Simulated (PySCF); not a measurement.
Gas-phase reaction: 2 InH3 + F2 ⇌ 2 InF + 3 H2

Energies from PySCF, thermal terms from the rigid-rotor harmonic-oscillator model, ideal gas at 1 bar. † marks an energy on the PBE0/def2-TZVP geometry and frequencies; other levels use their own. MP2 freezes the core. All species are closed-shell singlets. In: scalar-relativistic def2 core potential, no spin-orbit coupling. InH3: computed as isolated molecules; such fragments, hydroxides, amides, oligomers or adducts are transient or little studied in the gas. MP2 isn't extrapolated to the basis-set limit.

| level | ΔH°(298 K), kJ |
|---|---|
| BLYP/def2-TZVP† | -875 |
| HF/def2-TZVP† | -819 |
| MP2/def2-SVP† | ? |
| PBE/def2-SVP | -766 |
| r2SCAN/def2-TZVP† | ? |

### Question
What belongs in the gaps?

### Answer

- MP2/def2-SVP†, ΔH°(298 K), kJ: -795
- r2SCAN/def2-TZVP†, ΔH°(298 K), kJ: -809
